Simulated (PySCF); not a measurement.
Gas-phase reaction: 4 (CH3)2Si + C3H4 (allene) → 4 H3SiCCH + 3 CH4

Method: PySCF energies plus ideal-gas RRHO corrections (1 bar). † marks an energy on the PBE0/def2-TZVP geometry and frequencies; other levels use their own. 6-31G* has spherical d functions here. All species are closed-shell singlets. B3LYP is the form with VWN-RPA correlation. No R ln 2 is added for the mirror-image form of (CH3)2Si. (CH3)2Si: computed as isolated molecules; such fragments, hydroxides, amides, oligomers or adducts are transient or little studied in the gas. The harmonic model lacks anharmonicity and excited electronic states, which grow with temperature; levels with a mode under 35 cm⁻¹ are left out. Internal rotation in (CH3)2Si is treated as a harmonic vibration of one conformer, which makes the entropy rough.

ΔH° and ΔS° at 298 K: B3LYP/6-31G* -6 kJ, 189 J/K; PBE/def2-SVP 70 kJ, 199 J/K; PBE/def2-TZVP† 34 kJ, 201 J/K; PBE0/def2-SVP† 83 kJ, 201 J/K; PBE0/def2-TZVP 40 kJ, 201 J/K.

**Question.** With the heat capacities included, give log10 K (1 bar) at 500, 600, 1200, 1400, 1800 K from B3LYP/6-31G*, PBE/def2-SVP, PBE/def2-TZVP†, PBE0/def2-SVP†, PBE0/def2-TZVP.

**Answer.** 
```csv
T (K),B3LYP/6-31G*,PBE/def2-SVP,PBE/def2-TZVP†,PBE0/def2-SVP†,PBE0/def2-TZVP
500,10.5,3.1,7.0,1.8,6.3
600,10.4,4.3,7.5,3.3,7.0
1200,10.1,7.2,8.9,6.8,8.6
1400,10.1,7.5,9.0,7.2,8.8
1800,10.0,8.0,9.2,7.8,9.0
```
